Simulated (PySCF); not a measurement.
Gas-phase reaction: HCl + c-Si3H6 → SiHCl + 2 SiH3

Computed with PySCF and rigid-rotor harmonic-oscillator thermochemistry at 1 bar. † marks an energy on the PBE0/def2-TZVP geometry and frequencies; other levels use their own. CCSD(T) freezes the core. 6-31G* has spherical d functions here. Open shells (unrestricted): SiH3 (multiplicity 2); the rest are closed-shell singlets. B3LYP is the form with VWN-RPA correlation. c-Si3H6, SiHCl: computed as isolated molecules; such fragments, hydroxides, amides, oligomers or adducts are transient or little studied in the gas. CCSD(T) isn't extrapolated to the basis-set limit; its ΔH°(298 K) is 252.9 kJ in def2-SVP and 273.5 kJ in def2-TZVPP. The harmonic model lacks anharmonicity and excited electronic states, which grow with temperature; levels with a mode under 35 cm⁻¹ are left out.

ΔH° and ΔS° at 298 K: B3LYP/6-31G* 238 kJ, 194 J/K; B3LYP/def2-TZVP† 241 kJ, 191 J/K; BLYP/def2-TZVP† 228 kJ, 191 J/K; CCSD(T)/def2-TZVPP† 273 kJ, 191 J/K.

Task: With the heat capacities included, give log10 K (1 bar) at 600, 800, 1400, 1600, 1800 K from B3LYP/6-31G*, B3LYP/def2-TZVP†, BLYP/def2-TZVP†, CCSD(T)/def2-TZVPP†.

Result: 
```json
[
 {"T (K)": "600", "B3LYP/6-31G*": "-10.7", "B3LYP/def2-TZVP†": "-11.2", "BLYP/def2-TZVP†": "-10.1", "CCSD(T)/def2-TZVPP†": "-14.0"},
 {"T (K)": "800", "B3LYP/6-31G*": "-5.7", "B3LYP/def2-TZVP†": "-6.1", "BLYP/def2-TZVP†": "-5.3", "CCSD(T)/def2-TZVPP†": "-8.2"},
 {"T (K)": "1400", "B3LYP/6-31G*": "0.6", "B3LYP/def2-TZVP†": "0.2", "BLYP/def2-TZVP†": "0.7", "CCSD(T)/def2-TZVPP†": "-1.0"},
 {"T (K)": "1600", "B3LYP/6-31G*": "1.6", "B3LYP/def2-TZVP†": "1.3", "BLYP/def2-TZVP†": "1.7", "CCSD(T)/def2-TZVPP†": "0.2"},
 {"T (K)": "1800", "B3LYP/6-31G*": "2.3", "B3LYP/def2-TZVP†": "2.0", "BLYP/def2-TZVP†": "2.4", "CCSD(T)/def2-TZVPP†": "1.1"}
]
```
